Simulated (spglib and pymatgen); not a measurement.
```
CeGaRh
1.0
    7.42406     0.00000     0.00000
    0.00000     4.64616     0.00000
    0.00000     0.00000     6.91441
Ce Ga Rh
4 4 4
Direct
  0.97093   0.25000   0.17598
  0.02907   0.75000   0.82402
  0.52907   0.75000   0.67598
  0.47093   0.25000   0.32402
  0.30744   0.25000   0.89070
  0.69256   0.75000   0.10930
  0.19256   0.75000   0.39070
  0.80744   0.25000   0.60930
  0.65193   0.25000   0.93886
  0.34807   0.75000   0.06114
  0.84807   0.75000   0.43886
  0.15193   0.25000   0.56114
```

**Question.** Give the reciprocal lattice vectors (with 2π) and the volume of the Brillouin zone.

**Answer.** rows in 1/Å:
```
0.8463  0.0000  0.0000
0.0000  1.3523  0.0000
0.0000  0.0000  0.9087
```

Zone volume 1.040 Å⁻³.

**Question.** Reduce the Γ-centred 6×8×6 Monkhorst–Pack mesh by symmetry and time reversal: how many points are left?

**Answer.** 80 of 288.

The structure is the DFT-relaxed one (GGA, GGA+U or r2SCAN) of Materials Project entry mp-1102417. Worked out with spglib and pymatgen to 0.01 Å.
